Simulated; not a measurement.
Process, species as SMILES: CCN(CC)B(O)O [diethylaminoboronic acid] → COB(OC)N(C)C [N-dimethoxyboranyl-N-methylmethanamine]
Structures are relaxed separately at B3LYP-D3(BJ)/def2-TZVP, one conformer each, not searched for the lowest. Frequencies are from the program.

Property: isomerisation energy (0 K, with B3LYP-D3(BJ) harmonic zero-point energies), in kcal/mol. Valence correlation only, unless marked. No spin-orbit coupling. No relativistic terms. Basis-set limits of correlation are two-point, X^-3; Hartree-Fock from the larger set. [CCSD(T)-MP2]/basis is that difference in the basis named.

```tsv
level	program	isomerisation energy (kcal/mol)
BLYP-D4/def2-TZVPD	unnamed code + dftd4	22.7
B3LYP-D4/def2-TZVPD	unnamed code + dftd4	23.7
```

Question: What does RI-MP2/CBS(cc-pVTZ,cc-pVQZ)+[CCSD(T)-MP2]/cc-pVTZ give?

Answer: 28.7 kcal/mol, so B3LYP-D4/def2-TZVPD differs from it by -5.0 kcal/mol.
